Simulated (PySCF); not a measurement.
AlF, SMILES [F][Al] (connectivity only; charge and spin as stated), neutral, multiplicity 1.

Geometry optimised at PBE0-D3(BJ)/def2-TZVPD.

The numbers are results of PySCF with HF/def2-TZVPD, not measurements.

Isolated molecule, no solvent.

Computed frontier levels, gap, dipole moment and polarisability:
- highest occupied level: -9.20 eV
- lowest empty level: 1.15 eV
- orbital gap: 10.35 eV
- dipole moment: 1.40 D
- quadrupole, principal values (traceless, Buckingham form, about the centre of nuclear charge): -6.28, 3.14, 3.14 D·Å
- mean static polarisability: 40.2 bohr³ (5.95 Å³)
- polarisability, principal values: 34.2, 43.1, 43.1 bohr³
